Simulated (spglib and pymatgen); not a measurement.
```yaml
crystal:
  lattice:
    - [2.81408, 0.00000, 0.00000]
    - [-1.40704, 2.43706, 0.00000]
    - [0.00000, 0.00000, 4.67899]
  atoms:
    - { symbol: Ag, position: [0.00000, 0.00000, 0.50000] }
    - { symbol: Pd, position: [0.66667, 0.33333, 0.00000] }
```

Give the reciprocal lattice vectors (with 2π) and the volume of the Brillouin zone.

rows in 1/Å:
```
2.2328  1.2891  0.0000
0.0000  2.5782  0.0000
0.0000  0.0000  1.3429
```

Zone volume 7.730 Å⁻³.

Reduce the Γ-centred 12×12×6 Monkhorst–Pack mesh by symmetry and time reversal: how many points are left?

76 of 864.

Coordinates from mp-1183222 of the Materials Project (computed, not measured). Worked out with spglib and pymatgen to 0.01 Å.
